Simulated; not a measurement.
Energy from pressure between two volumes: Si (R-3m, 2 atoms in the cell)

```
Si
1.0
    0.00000     2.70735     2.70735
    2.70735     0.00000     2.70735
    2.70735     2.70735     0.00000
Si
2
Direct
  0.00533   0.00533   0.00533
  0.25000   0.25000   0.25000
```

Method of the run: PBEsol, default PAW files made with PBE (plane waves).

Settings: basis.ecutwfc = 1010 eV; kpoints.mp_grid.grid = 8 8 8; hamiltonian.xc = pbesol; hamiltonian.pseudopotentials = {kind: paw} (the program's default PAW files); scf.occupations.method = fermi_dirac; scf.occupations.width = 0.01 eV. This cutoff ends a ladder whose last two steps agree within 1 meV/atom.

The second cell is the first with its lattice scaled by 0.98, at the same fractional positions.

The starting cell has typed, rounded lattice constants, without a prior relaxation at this level. Its lattice was rescaled by up to half a per cent. One atom was moved a little off its site on purpose. The program's pressure includes its estimate of the finite-basis (Pulay) stress.

| cell | volume (Å³/atom) | pressure (GPa) | F less the first cell's (meV/atom) |
|---|---|---|---|
| first | 19.8443 | 1.11 | 0.00 |
| second | 18.6773 | 7.87 | ? |

Q: Estimate the energy of the second cell from the pressures, and the bulk modulus between the two volumes.

A: With P = −dF/dV, the trapezoid gives ΔF ≈ −(P₁ + P₂)/2 · ΔV = −(4.490 GPa) · (-1.1670 Å³) = 32.70 meV/atom (1 eV/Å³ = 160.22 GPa). The modulus at fixed fractional positions is B = −ΔP/Δln V = 112 GPa, a mean over the interval; zero pressure lies outside it, so this is not the modulus at equilibrium. P(V) is curved, so the trapezoid lies high by about |ΔV|³·B·(1 + B′)/(12·V̄²) = 1.24 meV/atom for an assumed B′ = 4, which leaves 31.46 meV/atom. The runs gave 31.45 meV/atom, a miss of 0.01 meV/atom. Cases were kept where this miss is small, so the page shows the method and is no test of it.

Left out of this page: 15 runs of the series outside the window shown, repeating another row's setting, or not comparable.

Keys are those of the program.
